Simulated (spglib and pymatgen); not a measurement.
Total pair distribution g(r) of the ideal crystal, all pairs weighted alike, broadened by a Gaussian of σ = 0.08 Å:

```tsv
r (Å)	g(r)
2.0	0.00
2.1	0.01
2.2	0.22
2.3	1.56
2.4	2.52
2.5	2.03
2.6	3.17
2.7	3.38
2.8	2.54
2.9	1.81
3.0	1.31
3.1	0.62
3.2	0.08
3.3	0.00
3.4	0.00
3.5	0.00
3.6	0.00
3.7	0.00
3.8	0.00
3.9	0.08
4.0	0.67
4.1	1.81
4.2	2.69
4.3	2.97
4.4	1.50
4.5	0.47
4.6	0.53
4.7	1.68
4.8	1.76
4.9	0.46
5.0	0.24
5.1	0.67
5.2	0.78
5.3	1.29
5.4	2.26
5.5	1.76
5.6	0.67
5.7	0.22
5.8	0.03
5.9	0.01
6.0	0.11
```

Question: Which structure gives this pair distribution?
(A) MoS2, P6₃/mmc (No. 194), a = b = 3.1854 Å, c = 13.1784 Å, α = β = 90.00°, γ = 120.00°
(B) AlCo, Pm-3m (No. 221), a = b = c = 2.8194 Å, α = β = γ = 90.00°
(C) MoP, P-6m2 (No. 187), a = b = 3.2348 Å, c = 3.1823 Å, α = β = 90.00°, γ = 120.00°
(D) Co7Mo6, R-3m, hexagonal axes (No. 166), a = b = 4.7497 Å, c = 25.5319 Å, α = β = 90.00°, γ = 120.00°

Answer: D, Co7Mo6, R-3m, hexagonal axes (No. 166), a = b = 4.7497 Å, c = 25.5319 Å, α = β = 90.00°, γ = 120.00°

Other candidates: MoP, DFT-relaxed, Materials Project mp-219; MoS2, DFT-relaxed, Materials Project mp-1018809; AlCo, DFT-relaxed, Materials Project mp-284.

Coordinates from mp-567747 of the Materials Project (computed, not measured). By spglib and pymatgen, symprec 0.01 Å.
